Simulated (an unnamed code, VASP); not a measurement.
**CaBPt (CaBPt in the AlB2 type): VASP beside the unnamed code**

Wanted: the spread between two codes on one cell, functional and k mesh. The cell is generated by rule, not measured, and may not be a known phase. The cell is taken from a series of runs on this material, whose earlier steps may have relaxed, scaled, displaced or heated it; both programs get it as it stands.

Calculated with the unnamed code; plane waves, with VASP 6.6.1 beside it; PBEsol.

## Step 1: Set-up

It takes space group P-6m2 (No. 187, hexagonal). Conventional cell: a = 3.644 Å, b = 3.644 Å, c = 4.423 Å, α = 90.00°, β = 90.00°, γ = 120.00°. Nearest to Ca lie 6 B at 3.05 Å and 6 Pt at 3.05 Å. B has 3 Pt at 2.10 Å and 6 Ca at 3.05 Å nearest. Nearest to Pt lie 3 B at 2.10 Å and 6 Ca at 3.05 Å. Farther neighbours are not listed.

Coordinates:

```xyz
3
Lattice="3.6442 0.0000 0.0000 -1.8221 3.1560 0.0000 0.0000 0.0000 4.4231" Properties=species:S:1:pos:R:3 pbc="T T T"
Ca    0.0000    0.0000    0.0000
B     0.0000    2.1040    2.2116
Pt    1.8221    1.0520    2.2116
```

## Step 2: VASP: relaxation of cell and atoms, PBEsol, pair 1

The relaxed volume is the usual yardstick between codes: in a stiff, nearly cubic crystal its relative difference is about their pressure difference at one cell divided by the bulk modulus.

Lines of VASP's logs that name or quote its potential files are left out.

INCAR reads:

```
SYSTEM = CaBPt
PREC = Accurate
ENCUT = 500
EDIFF = 1E-07
NELM = 120
ISMEAR = 1
SIGMA = 0.2
LREAL = .FALSE.
ALGO = Normal
GGA = PS
NBANDS = 17
LASPH = .TRUE.
LORBIT = 11
LWAVE = .FALSE.
LCHARG = .FALSE.
ISIF = 3
IBRION = 2
NSW = 80
EDIFFG = -0.005
GGA_COMPAT = .FALSE.
NELMIN = 4
KPAR = 2
```

POSCAR reads:

```
CaBPt
1.0
    3.6442280000      0.0000030000      0.0000000000
   -1.8221160000      3.1559920000      0.0000000000
    0.0000000000      0.0000000000      4.4231080000
Ca B Pt
1 1 1
Direct
    0.0000000000      0.0000000000      0.0000000000
    0.3333334776      0.6666667723      0.5000000000
    0.6666665224      0.3333332277      0.5000000000
```

KPOINTS reads:

```
Automatic mesh
0
Gamma
9 9 6
0 0 0
```

PAW data sets: Ca_sv, B and Pt (PBE family, release 64).

Launch:

```console
$ mpirun -np 2 vasp_std
```

Numbers of over 12 decimals in the logs are rounded to 6 here.

What it wrote:

```text
[banner, memory and clock lines left out]
running    2 mpi-ranks, on    1 nodes
 distrk:  each k-point on    1 cores,    2 groups
 distr:  one band on    1 cores,    1 groups

 POSCAR found type information on POSCAR CaB Pt
 POSCAR found :  3 types and       3 ions
|                                                                             |
|               ----> ADVICE to this user running VASP <----                  |
|                                                                             |
|     You enforced a specific xc type in the INCAR file but a different       |
|     [... a line on the potential file left out ...]
|     I HOPE YOU KNOW WHAT YOU ARE DOING!                                     |
|                                                                             |

 LDA part: xc-table for (Slater+PW92), standard interpolation
 POSCAR, INCAR and KPOINTS ok, starting setup
 FFT: planning ... GRIDC
 FFT: planning ... GRID_SOFT
 FFT: planning ... GRID
 WAVECAR not read
 entering main loop
       N       E                     dE             d eps       ncg     rms          rms(c)
DAV:   1     0.145645510138E+03    0.14565E+03   -0.11112E+04  1632   0.124E+03
DAV:   2    -0.134145266435E+02   -0.15906E+03   -0.15557E+03  1856   0.309E+02
DAV:   3    -0.192085207522E+02   -0.57940E+01   -0.57031E+01  2394   0.541E+01
DAV:   4    -0.193878254642E+02   -0.17930E+00   -0.17916E+00  2297   0.797E+00
DAV:   5    -0.193921793763E+02   -0.43539E-02   -0.43522E-02  2476   0.108E+00    0.134E+01
DAV:   6    -0.180976395466E+02    0.12945E+01   -0.12996E+01  1796   0.223E+01    0.408E+00
DAV:   7    -0.177857859386E+02    0.31185E+00   -0.17328E+00  1928   0.949E+00    0.225E+00
DAV:   8    -0.177570851939E+02    0.28701E-01   -0.78673E-02  2548   0.196E+00    0.848E-01
DAV:   9    -0.177499181146E+02    0.71671E-02   -0.23653E-02  1883   0.116E+00    0.104E-01
DAV:  10    -0.177498654462E+02    0.52668E-04   -0.15229E-03  1979   0.293E-01    0.400E-02
DAV:  11    -0.177498601287E+02    0.53174E-05   -0.14908E-04  2350   0.895E-02    0.109E-02
DAV:  12    -0.177498618338E+02   -0.17050E-05   -0.12444E-05  2258   0.202E-02    0.332E-03
DAV:  13    -0.177498618702E+02   -0.36390E-07   -0.85716E-07  2317   0.566E-03
   1 F= -.17749862E+02 E0= -.17749226E+02  d E =-.177499E+02
 curvature:   0.00 expect dE= 0.000E+00 dE for cont linesearch  0.000E+00
 trial: gam= 0.00000 g(F)=  0.637E-42 g(S)=  0.209E-03 ort = 0.000E+00 (trialstep = 0.100E+01)
 search vector abs. value=  0.209E-03
 bond charge predicted
       N       E                     dE             d eps       ncg     rms          rms(c)
DAV:   1    -0.177517815491E+02   -0.19197E-02   -0.41225E-02  1674   0.195E+00    0.270E-01
DAV:   2    -0.177501869909E+02    0.15946E-02   -0.97961E-03  1691   0.808E-01    0.114E-01
DAV:   3    -0.177499279544E+02    0.25904E-03   -0.82570E-04  2083   0.257E-01    0.528E-02
DAV:   4    -0.177498765091E+02    0.51445E-04   -0.39610E-04  2561   0.130E-01    0.181E-02
DAV:   5    -0.177498783133E+02   -0.18042E-05   -0.22000E-05  2043   0.410E-02    0.109E-02
DAV:   6    -0.177498806466E+02   -0.23333E-05   -0.10241E-05  2937   0.178E-02    0.192E-03
DAV:   7    -0.177498805825E+02    0.64066E-07   -0.51262E-07  2296   0.620E-03
   2 F= -.17749881E+02 E0= -.17749247E+02  d E =-.187123E-04
 trial-energy change:   -0.000019  1 .order   -0.000017   -0.000209    0.000175
 step:   0.5505(harm=  0.5451)  dis= 0.00000  next Energy=   -17.749920 (dE=-0.579E-04)
 bond charge predicted
       N       E                     dE             d eps       ncg     rms          rms(c)
DAV:   1    -0.177503059237E+02   -0.42528E-03   -0.83295E-03  1666   0.878E-01    0.122E-01
DAV:   2    -0.177499803975E+02    0.32553E-03   -0.19951E-03  1671   0.364E-01    0.513E-02
DAV:   3    -0.177499278817E+02    0.52516E-04   -0.16820E-04  2073   0.116E-01    0.235E-02
DAV:   4    -0.177499179595E+02    0.99222E-05   -0.80166E-05  2572   0.585E-02    0.805E-03
DAV:   5    -0.177499191554E+02   -0.11959E-05   -0.44199E-06  2018   0.183E-02    0.480E-03
DAV:   6    -0.177499216593E+02   -0.25039E-05   -0.20739E-06  2927   0.798E-03    0.855E-04
DAV:   7    -0.177499216470E+02    0.12353E-07   -0.92487E-08  1474   0.278E-03
   3 F= -.17749922E+02 E0= -.17749287E+02  d E =-.597768E-04
 curvature:  -0.27 expect dE=-0.485E-07 dE for cont linesearch -0.112E-07
 trial: gam= 0.00000 g(F)=  0.159E-41 g(S)=  0.178E-06 ort =-0.294E-05 (trialstep = 0.910E+00)
 search vector abs. value=  0.178E-06
 reached required accuracy - stopping structural energy minimisation
```

Hardware: 2 MPI ranks of Intel Xeon Platinum 8559C (Emerald Rapids), shared host.

OUTCAR, selected parts (step 2):

```text
ion  position               nearest neighbor table
   1  0.000  0.000  0.000-   3 3.05   3 3.05   3 3.05   3 3.05   3 3.05   3 3.05
   2  0.333  0.667  0.500-   3 2.10   3 2.10   3 2.10
   3  0.667  0.333  0.500-   2 2.10   2 2.10   2 2.10   1 3.05   1 3.05   1 3.05   1 3.05   1 3.05
                             1 3.05

  LATTYP: Found a hexagonal cell.
 ALAT       =     3.6442280000
 C/A-ratio  =     1.2137297666

 Subroutine GETGRP returns: Found 12 space group operations
 (whereof 12 operations were pure point group operations)

The static configuration has the point symmetry D_3h.

 Found     48 irreducible k-points:

   k-points           NKPTS =     48   k-points in BZ     NKDIM =     48   number of bands    NBANDS=     17

   dimension x,y,z NGX =    28 NGY =   28 NGZ =   32
   dimension x,y,z NGXF=    56 NGYF=   56 NGZF=   64

   ENCUT  =  500.0 eV  36.75 Ry    6.06 a.u.   6.64  6.64  8.06*2*pi/ulx,y,z

   NELECT =      23.0000    total number of electrons

 k-points in reciprocal lattice and weights: Automatic mesh
   0.00000000  0.00000000  0.00000000       0.002
   0.11111111 -0.00000000  0.00000000       0.012
   0.22222222  0.00000000  0.00000000       0.012
   0.33333333  0.00000000  0.00000000       0.012
   0.44444444  0.00000000  0.00000000       0.012
   0.11111111  0.11111111  0.00000000       0.012
   0.22222222  0.11111111  0.00000000       0.025
   0.33333333  0.11111111  0.00000000       0.025
   0.44444444  0.11111111  0.00000000       0.012
[...]
0.33333333  0.22222222  0.50000000       0.025
   0.33333333  0.33333333  0.50000000       0.004

 average (electrostatic) potential at core
       1 -43.0978       2 -27.0658       3 -68.4165

 E-fermi :   6.0997

 k-point     1 :       0.0000    0.0000    0.0000
  band No.  band energies     occupation
    ...
      7       0.3008      2.00000
      8       1.4988      2.00000
      9       2.7681      2.00000
     10       2.7681      2.00000
     11       4.8631      2.00000
     12       7.9972     -0.00000
     13       8.8494     -0.00000
     14       8.8494     -0.00000
     15      10.8415      0.00000
     16      10.8415      0.00000
    ...

 k-point     2 :       0.1111   -0.0000    0.0000
  band No.  band energies     occupation
    ...
      7       0.4505      2.00000
      8       1.5809      2.00000
      9       2.5255      2.00000
     10       2.7285      2.00000
     11       5.1090      2.00000
     12       7.9585     -0.00000
     13       8.4985     -0.00000
     14       8.8945     -0.00000
     15      10.8843      0.00000
     16      11.0666      0.00000
    ...

 k-point     3 :       0.2222    0.0000    0.0000
  band No.  band energies     occupation
    ...
      7       0.8736      2.00000
      8       1.7825      2.00000
      9       2.0459      2.00000
     10       2.6309      2.00000
     11       5.6421      2.00566
     12       6.9501     -0.00000
     13       8.2443     -0.00000
     14       8.7273     -0.00000
     15      10.7541      0.00000
     16      10.9875      0.00000
    ...

  Total       -0.0004869     -0.0004869     -0.0032551     -0.0000000     -0.0000000      0.0000000
  in kB       -0.0153097     -0.0153097     -0.1023496     -0.0000000     -0.0000000      0.0000000
  external PRESSURE =      -0.0443230 kB  Pullay stress =       0.0000000 kB

  energy-cutoff  :      500.00
  volume of cell :       50.96
      direct lattice vectors                 reciprocal lattice vectors
     3.646719546  0.000003003 -0.000000000     0.274218928  0.158320647  0.000000000
    -1.823361774  3.158149740 -0.000000000    -0.000000261  0.316640947  0.000000000
     0.000000000 -0.000000000  4.424399520    -0.000000000  0.000000000  0.226019372

 POSITION                                       TOTAL-FORCE (eV/Angst)
 -----------------------------------------------------------------------------------
      0.00000      0.00000      0.00000        -0.000000     -0.000000     -0.000000
     -0.00000      2.10543      2.21220        -0.000000     -0.000000     -0.000000
      1.82336      1.05272      2.21220         0.000000      0.000000      0.000000
 -----------------------------------------------------------------------------------
    total drift:                                0.000090      0.000089     -0.000000

  FREE ENERGIE OF THE ION-ELECTRON SYSTEM (eV)
  ---------------------------------------------------
  free  energy   TOTEN  =       -17.7499216470 eV

  energy  without entropy=      -17.7480168077  energy(sigma->0) =      -17.74928670

 reached required accuracy - stopping structural energy minimisation

 total charge
# of ion       s       p       d       tot
------------------------------------------
    1        2.056   5.861   0.259   8.176
    2        0.713   0.994   0.000   1.707
    3        0.862   0.641   8.108   9.611
--------------------------------------------------
tot          3.631   7.496   8.367  19.494

[... 3 further parts left out ...]
```

## Step 3: unnamed code: relaxation of cell and atoms, PBEsol, pair 1

The unnamed code runs on its PAW soft_1 files.

The same cell, functional, mesh and smearing now go to the unnamed code, which takes its cutoff from its data sets.

input.yaml reads:

```yaml
crystal:
  lattice:
    - [3.6442275672, 2.5284e-06, 0.0]
    - [-1.8221159733, 3.1559923862, 0.0]
    - [0.0, 0.0, 4.4231078978]
  atoms:
    - { symbol: Ca, position: [0.0, 0.0, 0.0] }
    - { symbol: B, position: [0.3333333333, 0.6666666667, 0.5] }
    - { symbol: Pt, position: [0.6666666667, 0.3333333333, 0.5] }
kpoints:
  mp_grid: { grid: [9, 9, 6] }
hamiltonian:
  xc: pbesol
  pseudopotentials: { kind: paw, paw: { folder: soft_1 }, xc_functional: pbe }
scf:
  occupations: { method: methfessel_paxton, width: 0.2 }
output:
  forces: true
  stress: true
  eigenvalues: true
relax:
  adjacent_minimum: "off"
  f_tol: 0.001
  max_steps: 60
  cell: { stress_tol: 0.01 }
```

Launch:

```console
$ dft run input.yaml --threads 4 --pin off --max-ram 12288MiB --backend cpu --events-out ev --progress --plain --runs-dir out
```

What it wrote:

```text
Engine: dft, aarch64-unknown-linux-gnu
Pseudopotentials: kind: paw
Pseudopotential: Ca, paw, valence charge 10, recommended cutoff 420 eV (normal), soft_1/Ca.paw
Pseudopotential: B, paw, valence charge 3, recommended cutoff 420 eV (normal), soft_1/B.paw
Pseudopotential: Pt, paw, valence charge 18, recommended cutoff 420 eV (normal), soft_1/Pt.paw
Functional definition: PBEsol
  exchange = pbesol_x
  correlation = pbesol_c
Crystal: 3 atoms, lattice volume = 50.871 Å³
Basis set: ecut = 420 eV, 987 PW (Γ), exchange–correlation on 50×50×60 points (8 copies of the dense FFT grid, shifted against one another)
Bands: 20, of which v1, the nominal top of the filled ones, is band 16 counted from 1 (15 counted from 0)
Symmetry: 12 space group operations
Space group: P-6m2 (ITA 187), of the structure as read, at distance tolerance 3.7e-5 Å
k-points: 48 of 486 (time reversal used)
Non-local potential: Ca, projectors of the file, l = 0: 3, l = 1: 2, l = 2: 2
Non-local potential: B, projectors of the file, l = 0: 2, l = 1: 2, l = 2: 1
Non-local potential: Pt, projectors of the file, l = 0: 3, l = 1: 2, l = 2: 2, l = 3: 1
PAW form: soft (Blöchl's): semilocal exchange-correlation on the pseudo side does not see the compensation charge
PAW frozen core: Ca, regenerated for the run's functional, and the local potential with it (the file was generated under x = pbe(κ = 0.804, μ = 0.219515), c = pbe(β = 0.066725))
PAW frozen core: B, regenerated for the run's functional, and the local potential with it (the file was generated under x = pbe(κ = 0.804, μ = 0.219515), c = pbe(β = 0.066725))
PAW frozen core: Pt, regenerated for the run's functional, and the local potential with it (the file was generated under x = pbe(κ = 0.804, μ = 0.219515), c = pbe(β = 0.066725))
PAW one-centre angular grid: Ca, 110 points (default); XC on 64 Gauss nodes
PAW one-centre angular grid: B, 110 points (default); XC on 64 Gauss nodes
PAW one-centre angular grid: Pt, 590 points (default); XC on 64 Gauss nodes
Initial density: superposition of atomic densities (chi_scale 0.1, normalization cell, long waves kept (reshape's long-wave potential 0.00 eV rms))
Initial wavefunctions: pseudopotential atomic-orbital guess
Functional: x = pbesol(κ = 0.804, μ = 0.123457), c = pbesol(β = 0.046)
SCF iter   1: F=—  HF=-14341.010964 eV  |F-HF|=—  |Δ(HF+E_count)|=         —  Δρ=2.33e-1  dr2=5.28e1  ethr=3.10e-3  ⟨swp⟩=6.0  Hψ=5115  notcnv=0
preconditioner: auto → Kerker (q_TF=auto, 2.512 Å⁻¹)  [metal: Δε(μ)=0.026 eV  Ē_g=5.064 eV  σ=0.200 eV  W_gap=0.11  n_scr=20 (ndim 8)  ℏωp=20.2 eV  f_vac=0.000  D(μ)=2.80/eV (n_scr^D=22)]
SCF iter   2: F=—  HF=-14334.374976 eV  |F-HF|=—  |Δ(HF+E_count)|=    6.64e0  S|Δr|=    0.00e0  Δρ=7.68e-2  dr2=5.63e0  ethr=3.10e-3  ⟨swp⟩=3.0  Hψ=2403  notcnv=0
SCF iter   3: F=—  HF=-14333.502393 eV  |F-HF|=—  |Δ(HF+E_count)|=   8.73e-1  S|Δr|=    0.00e0  Δρ=2.03e-2  dr2=4.43e-1  ethr=3.10e-3  ⟨swp⟩=2.0  Hψ=1873  notcnv=0  defer=12
SCF iter   4: F=—  HF=-14333.422861 eV  |F-HF|=—  |Δ(HF+E_count)|=   7.95e-2  S|Δr|=    0.00e0  Δρ=5.69e-3  dr2=3.39e-2  ethr=1.43e-3  ⟨swp⟩=2.0  Hψ=1220  notcnv=0  defer=13
SCF iter   5: F=—  HF=-14333.413885 eV  |F-HF|=—  |Δ(HF+E_count)|=   8.98e-3  S|Δr|=    0.00e0  Δρ=1.44e-3  dr2=1.72e-3  ethr=1.09e-4  ⟨swp⟩=2.0  Hψ=1306  notcnv=0  defer=13
SCF iter   6: F=—  HF=-14333.413600 eV  |F-HF|=—  |Δ(HF+E_count)|=   2.86e-4  S|Δr|=    0.00e0  Δρ=4.57e-4  dr2=2.26e-4  ethr=5.53e-6  ⟨swp⟩=2.4  Hψ=1450  notcnv=0  defer=13
SCF iter   7: F=—  HF=-14333.413553 eV  |F-HF|=—  |Δ(HF+E_count)|=   4.63e-5  S|Δr|=    0.00e0  Δρ=8.04e-5  dr2=4.03e-6  ethr=7.30e-7  ⟨swp⟩=2.5  Hψ=1421  notcnv=0  defer=14
SCF iter   8: F=—  HF=-14333.413546 eV  |F-HF|=—  |Δ(HF+E_count)|=   7.55e-6  S|Δr|=    0.00e0  Δρ=2.27e-5  dr2=5.12e-7  ethr=1.30e-8  ⟨swp⟩=2.2  Hψ=1538  notcnv=0  defer=14
SCF iter   9: F=-14333.413546 eV  HF=-14333.413546 eV  |F-HF|=4.10e-8  |Δ(HF+E_count)|=   6.05e-8  S|Δr|=    0.00e0  Δρ=7.02e-6  dr2=5.23e-8  ethr=3.23e-10  ⟨swp⟩=7.2  Hψ=4554  notcnv=0
SCF 1 converged in 9 iterations: F = -14333.413546 eV  dr2 = 5.23e-8
  greatest PAW one-centre occupation: 1.000 electrons in one spin orbital (limit 2), on the Pt atom at site 2 (counted from 0), in its partial waves of l = 0
relax step   1: F+E_penalty+E_count = -14333.41354569 eV  Δ(F+E_penalty+E_count) = +0.000e0 eV  max|allowed force component| = 9.560e-17 eV/Å  Δτ_max = 0.0000 Å  P = +0.007 GPa  Ω = 50.871 Å³  (9 SCF iters, dr2 threshold 1.00e-7 eV, accepted)
[...]
relax step   2: F+E_penalty+E_count = -14333.41354279 eV  Δ(F+E_penalty+E_count) = +2.902e-6 eV  max|allowed force component| = 2.467e-16 eV/Å  Δτ_max = 0.0000 Å  P = -0.022 GPa  Ω = 50.891 Å³  energy of the carried Pulay correction = -4.888e-6 eV  (5 SCF iters, dr2 threshold 3.72e-9 eV, accepted)
[...]
relax step   3: F+E_penalty+E_count = -14333.41354729 eV  Δ(F+E_penalty+E_count) = -4.498e-6 eV  max|allowed force component| = 8.327e-17 eV/Å  Δτ_max = 0.0000 Å  P = +0.009 GPa  Ω = 50.877 Å³  energy of the carried Pulay correction = -8.876e-7 eV  (5 SCF iters, dr2 threshold 1.36e-9 eV, accepted)
[...]
relax step   4: F+E_penalty+E_count = -14333.41354637 eV  Δ(F+E_penalty+E_count) = +9.198e-7 eV  max|allowed force component| = 1.156e-16 eV/Å  Δτ_max = 0.0000 Å  P = -0.000 GPa  Ω = 50.881 Å³  energy of the carried Pulay correction = -1.970e-6 eV  (4 SCF iters, dr2 threshold 4.15e-10 eV, accepted)
[...]
relax step   5: F+E_penalty+E_count = -14333.41354832 eV  Δ(F+E_penalty+E_count) = -1.954e-6 eV  max|allowed force component| = 2.051e-16 eV/Å  Δτ_max = 0.0000 Å  P = +0.000 GPa  Ω = 50.881 Å³  stress off target by 4.02e-5 GPa  SCF on the basis re-selected at this cell (its energy is not comparable with the rows above)  (8 SCF iters)
basis re-selected at this cell: Δ(F+E_penalty+E_count) = -1.954e-6 eV, ΔP = +0.000 GPa vs the last step (what re-selecting the basis moved, of the pressure what is left beyond the Pulay correction that the steps carried, after the strain that the cell walked since its last selection, with what the two solves' SCF thresholds leave and, on support functions, any second-order correction that the steps lacked; it is no m [...]
SCF converged after 8 iterations
Stability not checked: this state was not tested for a lower state beside it, because cold or Methfessel-Paxton smearing, or corrected tetrahedra, fill the levels in a way that the test cannot read (fill_not_monotonic; see scf.lower_state_search)
Free energy (F): -14333.413548 eV
Harris-Foulkes:  -14333.413548 eV  (|F-HF|=7.28e-12)
Internal energy: -14333.411482 eV  (E = F + TS)
E sigma→0 (E₀):  -14333.413032 eV
Entropy (-TS):   -0.002066 eV (-0.689 meV/atom)
Fermi energy:    12.622904 eV
--- Per-component energies (eV) ---
  E_band       = -402.929792
  E_kinetic    = 897.179262
  E_local      = -2961.380110  (includes V_loc(G=0)·N_el)
  E_nonlocal   = 307.094363
  E_hartree    = 1109.478084
  E_xc         = -390.195280
  E_vxc        = -467.421348  (∫ρ·V_xc dr)
  E_paw        = -10265.332792  (= ΣΔE_a)
  E_vpaw       = -397.359244  (= ΣTr[D̂ρ^β])
  E_aug_tail   = 0.001111  (compensation charges beyond the density's cutoff)
  E_ewald      = -3030.676656
  E_core_change = 0.420537  (= ΣΔE_core)
  E_smearing   = -0.002066  (= −TS)
  E_closure    = 0.000000  (closes the sum)
  Σ components = -14333.413548   (vs F -14333.413548, Δ=0.00e0)
--- Forces (eV/Å), atoms counted from 1 ---
  atom   1  Ca     0.00000000    -0.00000000     0.00000000
  atom   2  B      0.00000000    -0.00000000     0.00000000
  atom   3  Pt     0.00000000    -0.00000000     0.00000000
  max |Σ_I F_I| component: 3.84e-16 eV/Å
--- Stress (GPa, compression-positive) ---
        0.000025       0.000000       0.000000
        0.000000       0.000025       0.000000
        0.000000       0.000000       0.000040
  P = ⅓ Tr σ = 0.0000 GPa (0.000 kbar)
--- Band table (eV; the first three rows and the last of 48) ---
  k-point 0: bands = [... 12 lower, 9.2747, 9.2747, 11.3717, 14.5114, 15.3745, 15.3745, 17.3594, 17.3594]
  k-point 1: bands = [... 12 lower, 9.2512, 9.2512, 10.8424, 14.7793, 15.5170, 15.5170, 17.4229, 17.4229]
  k-point 2: bands = [... 12 lower, 9.1998, 9.1998, 9.9217, 15.1388, 15.9608, 15.9608, 17.3753, 17.3753]
  k-point 47: bands = [... 12 lower, 8.5591, 9.3852, 10.5889, 11.2988, 13.1591, 13.4030, 17.5386, 17.9347]
--- Relaxed structure (4 steps of the walk, 4 accepted, 1 SCFs on fresh bases) ---
  F+E_penalty+E_count = -14333.41354832 eV   max|allowed force component| = 2.051e-16 eV/Å   (the final SCF, on the basis selected at the relaxed cell)
  cell:  # Å, volume = 50.8806 Å³
    - [3.643874, 2.5281784088912093e-6, 0.0]
    - [-1.821939, 3.155686, 0.0]
    - [0.0, 0.0, 4.424812]
  atoms:
    - { symbol: Ca, position: [0, 0, 0.0] }
    - { symbol: B, position: [0.333333, 0.666667, 0.5] }
    - { symbol: Pt, position: [0.666667, 0.333333, 0.5] }
```

The job ended after 5.3 s (4 threads of Arm Neoverse V2, shared host; peak memory 0.4 GiB).

In the SCF lines HF is the Harris–Foulkes energy and dr2 the Hartree energy of the density residual, in eV; the loop may stop once dr2 is under the threshold and the program's other checks hold. Hψ counts applications of the Hamiltonian.

(Continued in part 2 of 2.)

[Lines on the potential files, build, host, timing and source positions are cut from VASP's logs without a mark.]

[Logs are printed without paths, hosts, clocks, repeated set-up lines and the standing remarks that a program may print on its own settings, such as how far it seeks lower states.]

[Hosts, paths, dates, database ids (printed as entryN), source tags and the programs' standing remarks are cut or masked in the printed files.]

[VASP runs that did not converge can be left out without a line of their own.]
